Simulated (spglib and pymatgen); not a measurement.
## TiAg: one structure

The cell below is in an arbitrary setting: basis, origin, orientation and order of atoms are not standard.

```yaml
crystal:
  lattice:
    - [0.00000, -2.90381, 8.13270]
    - [2.90381, 2.90381, 0.00000]
    - [0.00000, 2.90381, 8.13270]
  atoms:
    - { symbol: Ag, position: [0.61917, 0.31017, 0.79897] }
    - { symbol: Ag, position: [0.49242, 0.81017, 0.67222] }
    - { symbol: Ag, position: [0.99242, 0.81017, 0.17222] }
    - { symbol: Ag, position: [0.11917, 0.31017, 0.29897] }
    - { symbol: Ti, position: [0.24754, 0.81017, 0.42734] }
    - { symbol: Ti, position: [0.86405, 0.31017, 0.04385] }
    - { symbol: Ti, position: [0.36405, 0.31017, 0.54385] }
    - { symbol: Ti, position: [0.74754, 0.81017, 0.92734] }
```

**Question.** Find the space group, the conventional cell and the occupied Wyckoff positions.

**Answer.** Tetragonal, point group 4/mmm, Pearson symbol tP4; the primitive cell holds 4 atoms. Sites, in one of the equivalent choices of origin:

Space group P4/nmm, origin choice 1 (No. 129); a = b = 2.9038 Å, c = 8.1327 Å, α = β = γ = 90.00°

| atom | site | symmetry | x | y | z |
|---|---|---|---|---|---|
| Ti | 2c | 4mm | 0.5000 | 0.0000 | 0.1165 |
| Ag | 2c | 4mm | 0.0000 | 0.5000 | 0.3732 |

Coordinates from mp-1017985 of the Materials Project (computed, not measured). Worked out with spglib and pymatgen to 0.01 Å.
